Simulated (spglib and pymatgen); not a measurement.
**TmP: one structure**

Here is the system:

```
TmP
1.0
    0.00000     2.78783     2.78783
    2.78783     0.00000     2.78783
    2.78783     2.78783     0.00000
Tm P
1 1
Cartesian
  0.00000   0.00000   0.00000
  2.78783   2.78783   2.78783
```

What is the symmetry of this crystal? Give space group, standard cell and sites.

Cubic, point group m-3m, Pearson symbol cF8, rock salt structure; the primitive cell holds 2 atoms. Sites, in one of the equivalent choices of origin:

Space group Fm-3m (No. 225); a = b = c = 5.576 Å, α = β = γ = 90.00°

| atom | site | symmetry | x | y | z |
|---|---|---|---|---|---|
| Tm | 4a | m-3m | 0.0000 | 0.0000 | 0.0000 |
| P | 4b | m-3m | 0.5000 | 0.5000 | 0.5000 |

Structure: Materials Project mp-7171, relaxed with DFT. Worked out with spglib and pymatgen to 0.01 Å.
